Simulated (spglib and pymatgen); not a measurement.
Simulated powder pattern, Cu Kα1, λ = 1.54056 Å (kinematic, ideal powder, no thermal factors, no anomalous dispersion; the 14 strongest lines at most, above 1 %, up to 2θ = 90°):

```json
[
 {"2θ (°)": "26.97", "I/Imax (%)": "12"},
 {"2θ (°)": "35.12", "I/Imax (%)": "27"},
 {"2θ (°)": "35.23", "I/Imax (%)": "90"},
 {"2θ (°)": "36.34", "I/Imax (%)": "100"},
 {"2θ (°)": "39.01", "I/Imax (%)": "16"},
 {"2θ (°)": "39.89", "I/Imax (%)": "12"},
 {"2θ (°)": "43.36", "I/Imax (%)": "37"},
 {"2θ (°)": "45.60", "I/Imax (%)": "28"},
 {"2θ (°)": "48.07", "I/Imax (%)": "10"},
 {"2θ (°)": "56.97", "I/Imax (%)": "13"},
 {"2θ (°)": "58.70", "I/Imax (%)": "12"},
 {"2θ (°)": "64.74", "I/Imax (%)": "19"},
 {"2θ (°)": "74.95", "I/Imax (%)": "12"},
 {"2θ (°)": "81.19", "I/Imax (%)": "14"}
]
```

Q: Pick the candidate that matches the pattern.
A) Dy(NiGe)2, I4/mmm (No. 139), a = b = 4.0357 Å, c = 9.6879 Å, α = β = γ = 90.00°
B) PrCuGe, P-6m2 (No. 187), a = b = 4.1952 Å, c = 4.1960 Å, α = β = 90.00°, γ = 120.00°
C) Dy2CuGe6, Amm2 (No. 38), a = 4.0788 Å, b = 4.0528 Å, c = 21.3899 Å, α = β = γ = 90.00°
D) Dy3(CuGe)4, Immm (No. 71), a = 4.1705 Å, b = 6.6076 Å, c = 13.8411 Å, α = β = γ = 90.00°

A: D, Dy3(CuGe)4, Immm (No. 71), a = 4.1705 Å, b = 6.6076 Å, c = 13.8411 Å, α = β = γ = 90.00°

Other candidates: Dy2CuGe6, DFT-relaxed, Materials Project mp-1095027; PrCuGe, DFT-relaxed, Materials Project mp-1219977; Dy(NiGe)2, DFT-relaxed, Materials Project mp-21415.

Coordinates from mp-22039 of the Materials Project (computed, not measured). By spglib and pymatgen, symprec 0.01 Å.
